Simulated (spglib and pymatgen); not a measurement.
**PAuO4 in C2/c**

```cif
data_Au4O16P4
_chemical_formula_sum 'P4 Au4 O16'
_space_group_name_H-M_alt 'C2/c'
_space_group_IT_number 15
_space_group_name_Hall '-C 2yc'
_cell_length_a 7.75802
_cell_length_b 5.65944
_cell_length_c 7.75964
_cell_angle_alpha 90.000
_cell_angle_beta 97.341
_cell_angle_gamma 90.000
loop_
_space_group_symop_operation_xyz
  'x, y, z'
  '-x, -y, -z'
  '-x, y, -z+1/2'
  'x, -y, z+1/2'
  'x+1/2, y+1/2, z'
  '-x+1/2, -y+1/2, -z'
  '-x+1/2, y+1/2, -z+1/2'
  'x+1/2, -y+1/2, z+1/2'
loop_
_atom_site_label
_atom_site_type_symbol
_atom_site_symmetry_multiplicity
_atom_site_Wyckoff_symbol
_atom_site_fract_x
_atom_site_fract_y
_atom_site_fract_z
_atom_site_occupancy
P1 P 4 e 0.00000 0.07505 0.25000 1
Au1 Au 4 c 0.25000 0.25000 0.00000 1
O1 O 8 f 0.02079 0.22797 0.08920 1
O2 O 8 f 0.33210 0.42823 0.21525 1
```

Q: Describe the stacking of atomic layers parallel to (001) and the surface mesh of an ideal cut.

A: Surface mesh 4.801 Å × 4.801 Å, angle 107.8°, area 21.95 Å². The stacking repeats (up to a lateral shift) every 7.696 Å. Layers (atoms within 0.1 Å grouped), per mesh:

```json
[
 {"layer": "1", "height (Å)": "0.00", "atoms": "O", "gap to next (Å)": "0.27"},
 {"layer": "2", "height (Å)": "0.27", "atoms": "P", "gap to next (Å)": "0.27"},
 {"layer": "3", "height (Å)": "0.53", "atoms": "O", "gap to next (Å)": "0.97"},
 {"layer": "4", "height (Å)": "1.50", "atoms": "O", "gap to next (Å)": "0.69"},
 {"layer": "5", "height (Å)": "2.19", "atoms": "Au", "gap to next (Å)": "0.69"},
 {"layer": "6", "height (Å)": "2.88", "atoms": "O", "gap to next (Å)": "0.97"},
 {"layer": "7", "height (Å)": "3.85", "atoms": "O", "gap to next (Å)": "0.27"},
 {"layer": "8", "height (Å)": "4.12", "atoms": "P", "gap to next (Å)": "0.27"},
 {"layer": "9", "height (Å)": "4.38", "atoms": "O", "gap to next (Å)": "0.97"},
 {"layer": "10", "height (Å)": "5.35", "atoms": "O", "gap to next (Å)": "0.69"},
 {"layer": "11", "height (Å)": "6.04", "atoms": "Au", "gap to next (Å)": "0.69"},
 {"layer": "12", "height (Å)": "6.73", "atoms": "O", "gap to next (Å)": "0.97"}
]
```

Coordinates from mp-1095283 of the Materials Project (computed, not measured). By spglib and pymatgen, symprec 0.01 Å.
